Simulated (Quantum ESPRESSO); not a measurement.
# Habitual settings against a tight run: Mg₂ZnO₃ (P1, 6 atoms in the cell)

Self-consistent single point.

```
CELL_PARAMETERS angstrom
      3.03300     0.00000     0.00000
     -1.51650     2.62665     0.00000
      0.00000     0.00000     7.40332
ATOMIC_POSITIONS crystal
  Mg 0.32707 0.67233 0.66365
  Mg 0.66784 0.33861 0.33883
  Zn 0.00644 0.99103 0.99951
  O  0.33736 0.66058 0.17265
  O  0.66730 0.33660 0.82626
  O  0.99399 0.00085 0.49910
```

Method of the run: LDA (PZ), GBRV 1.5 ultrasoft (LDA) pseudopotentials (plane waves; Quantum ESPRESSO 7.5).

Base settings: ecutwfc = 50 Ry; ecutrho = 250 Ry; occupations = fixed; potentials = {Mg: mg_lda_v1.4.uspp.F.UPF, Zn: zn_lda_v1.uspp.F.UPF, O: o_lda_v1.2.uspp.F.UPF}; K_POINTS = automatic 6 6 3 0 0 0; nbnd = 35; conv_thr = 1e-11 Ry; mixing_beta = 0.3.

Tight run (finer mesh or higher cutoff; not a proven limit): ecutwfc: 50 Ry → 70 Ry; ecutrho: 250 Ry → 350 Ry; conv_thr: 1e-11 Ry → 7.3e-11 Ry; K_POINTS: automatic 6 6 3 0 0 0 → automatic 9 9 5 0 0 0. It gave top of the valence band (on the code's own zero) 8.52 eV; gap on the k-point mesh 2.77 eV; pressure -11.46 GPa; largest force (vector length) 0.622 eV/Å.

Quick runs, as changes from the base:
- A: the base itself
- B: ecutwfc: 50 Ry → 32 Ry; ecutrho: 250 Ry → 256 Ry; pseudopotentials: {Mg: mg_lda_v1.4.uspp.F.UPF, Zn: zn_lda_v1.uspp.F.UPF, O: o_lda_v1.2.uspp.F.UPF} → {Mg: mg_pbe_v1.4.uspp.F.UPF, Zn: Zn_pbe_v1.uspp.F.UPF, O: O.pbe-n-kjpaw_psl.0.1.UPF}; K_POINTS: automatic 6 6 3 0 0 0 → automatic 4 4 4 0 0 0; input_dft: default → pbesol [PBEsol]
- C: ecutwfc: 50 Ry → 30 Ry; ecutrho: 250 Ry → 150 Ry; conv_thr: 1e-11 Ry → 7.3e-05 Ry; K_POINTS: automatic 6 6 3 0 0 0 → automatic 1 1 1 0 0 0
- D: ecutwfc: 50 Ry → 30 Ry; ecutrho: 250 Ry → 150 Ry; occupations: fixed → smearing; nbnd: 35 → default; K_POINTS: automatic 6 6 3 0 0 0 → automatic 3 3 3 0 0 0; smearing: default → cold; degauss: default → 0.0099958 Ry

Dashes: energy of B, another energy zero; pressure of C, not trusted under this conv_thr with d or f elements; time of C, D, under 30 s.

Gaps are read on each run's own mesh, which may miss the band edges.

† marks runs with another functional, U, potentials or spin treatment: their distance from the tight run is not a convergence error alone.

The count of work is k-points × plane waves × bands × iterations; it is no time. Core times come from one kind of shared machine and are given to one figure; runs under 30 s give none.

The starting cell comes from a database of computed structures (which also holds hypothetical and non-ambient phases and stackings), without a prior relaxation at this level. Its atoms were displaced at random from the sites of space group no. 164. In the base run, with a pressure of about -12 GPa the cell is away from its equilibrium volume at this level.

```
run  energy less tight (meV/atom)  pressure less tight (GPa)  largest miss in a force vector (eV/Å)  gap on the mesh less tight (eV)  count of work / tight  core time / tight (rough)
---  ----------------------------  -------------------------  -------------------------------------  -------------------------------  ---------------------  -------------------------
A                             6.2                      -0.27                                  0.000                            0.007                   0.18                        0.2
B†                              –                     -28.43                                  0.090                           -0.111                  0.059                       0.08
C                          2568.5                          –                                  2.615                           -0.879                0.00090                          –
D                           270.3                     -32.87                                  0.066                           -0.016                  0.021                          –
```

Among the runs at the tight run's level, the energy misses run from 6.2 to 2568.5 meV/atom.

Left out of this page: 2 runs of the series outside the window shown, repeating another row's setting, or not comparable.
